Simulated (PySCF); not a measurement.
Gas-phase reaction: SnH2 + 2 Br2 + 2 SnO = 2 SnBr2 + Sn(OH)2

Method: PySCF energies plus ideal-gas RRHO corrections (1 bar). † marks an energy on the PBE0/def2-TZVP geometry and frequencies. MP2 and CCSD(T) freeze the core. All species are closed-shell singlets. Sn: scalar-relativistic def2 core potential, no spin-orbit coupling. Br: all electrons, no relativistic terms. SnH2, Sn(OH)2: computed as isolated molecules; such fragments, hydroxides, amides, oligomers or adducts are transient or little studied in the gas. MP2 isn't extrapolated to the basis-set limit; its ΔH°(298 K) is -954.4 kJ in def2-SVP and -965.6 kJ in def2-TZVPP. CCSD(T) isn't extrapolated to the basis-set limit; its ΔH°(298 K) is -943.5 kJ in def2-SVP and -955.5 kJ in def2-TZVPP. The harmonic model lacks anharmonicity and excited electronic states, which grow with temperature; levels with a mode under 35 cm⁻¹ are left out. Internal rotation in Sn(OH)2 is treated as a harmonic vibration of one conformer, which makes the entropy rough. Soft modes under 120 cm⁻¹ make the harmonic entropy rough for SnBr2. Warning, large T1 diagnostic: SnO (CCSD(T)/def2-SVP†).

ΔH° and ΔS° at 298 K: CCSD(T)/def2-SVP† -944 kJ, -230 J/K; HF/def2-TZVP† -1105 kJ, -230 J/K; MP2/def2-SVP† -954 kJ, -230 J/K.

Question: With the heat capacities included, give log10 K (1 bar) at 600, 1000, 1200, 1400, 1600 K from CCSD(T)/def2-SVP†, HF/def2-TZVP†, MP2/def2-SVP†.

Answer: 
```json
[
 {"T (K)": "600", "CCSD(T)/def2-SVP†": "70.2", "HF/def2-TZVP†": "84.3", "MP2/def2-SVP†": "71.2"},
 {"T (K)": "1000", "CCSD(T)/def2-SVP†": "37.6", "HF/def2-TZVP†": "46.0", "MP2/def2-SVP†": "38.2"},
 {"T (K)": "1200", "CCSD(T)/def2-SVP†": "29.5", "HF/def2-TZVP†": "36.5", "MP2/def2-SVP†": "29.9"},
 {"T (K)": "1400", "CCSD(T)/def2-SVP†": "23.7", "HF/def2-TZVP†": "29.7", "MP2/def2-SVP†": "24.1"},
 {"T (K)": "1600", "CCSD(T)/def2-SVP†": "19.3", "HF/def2-TZVP†": "24.6", "MP2/def2-SVP†": "19.7"}
]
```
